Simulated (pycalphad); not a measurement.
All values are pycalphad results on the COST 507 light-alloy database (1999) (1 atm), not direct measurements. These are 1990s assessments: newer ones move some temperatures and phases. Amounts are mole fractions of atoms.

Task: Give the equilibrium state of Al-0.9109Sn-38.5Zn (wt.%) at 387 °C.

Result: FCC_A1, fraction 0.986, with 0.06 Sn, 37.9 Zn wt.%; LIQUID, fraction 0.014, with 31.4 Sn, 59.6 Zn wt.%.

Task: Give the equilibrium state of Al-0.9109Sn-38.5Zn (wt.%) at 247 °C.

Result: FCC_A1, fraction 0.873, with 0.02 Sn, 20.7 Zn wt.%; HCP_ZN, fraction 0.123, with 0.18 Sn, 99.34 Zn wt.%; LIQUID, fraction 0.003, with 84.3 Sn, 15.1 Zn wt.%.

FCC_A1 is fcc; HCP_ZN is hcp (Zn).
